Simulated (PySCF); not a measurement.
Gas-phase reaction: 4 ethylsilane + 4 C2H3 (vinyl) → 4 (CH3)3Si + C4H8 (isobutene)

Computed with PySCF (xtb for GFN2) and rigid-rotor harmonic-oscillator thermochemistry at 1 bar. † marks an energy on the PBE0/def2-TZVP geometry and frequencies; other levels use their own. 6-31G* has spherical d functions here. Open shells (unrestricted): C2H3 (vinyl) (multiplicity 2), (CH3)3Si (multiplicity 2); the rest are closed-shell singlets. GFN2 has no spin-polarisation term. B3LYP is the form with VWN-RPA correlation. (CH3)3Si: computed as isolated molecules; such fragments, hydroxides, amides, oligomers or adducts are transient or little studied in the gas. The harmonic model lacks anharmonicity and excited electronic states, which grow with temperature; levels with a mode under 35 cm⁻¹ are left out. Internal rotation in ethylsilane, (CH3)3Si, C4H8 (isobutene) is treated as a harmonic vibration of one conformer, which makes the entropy rough.

ΔH° and ΔS° at 298 K: B3LYP/6-31G* -904 kJ, -482 J/K; B3LYP/def2-TZVP† -876 kJ, -488 J/K; GFN2-xTB -597 kJ, -457 J/K; M06-2X/def2-TZVP† -994 kJ, -488 J/K; PBE/def2-SVP -968 kJ, -481 J/K.

Problem. With the heat capacities included, give log10 K (1 bar) at 500, 600, 1200, 1600, 2500 K from B3LYP/6-31G*, B3LYP/def2-TZVP†, GFN2-xTB, M06-2X/def2-TZVP†, PBE/def2-SVP.

Solution. 
| T (K) | B3LYP/6-31G* | B3LYP/def2-TZVP† | GFN2-xTB | M06-2X/def2-TZVP† | PBE/def2-SVP |
|---|---|---|---|---|---|
| 500 | 69.4 | 66.2 | 38.5 | 78.5 | 76.2 |
| 600 | 53.7 | 51.1 | 28.0 | 61.3 | 59.4 |
| 1200 | 14.8 | 13.4 | 2.0 | 18.5 | 17.8 |
| 1600 | 5.1 | 4.1 | -4.4 | 8.0 | 7.5 |
| 2500 | -5.1 | -5.7 | -11.2 | -3.3 | -3.4 |
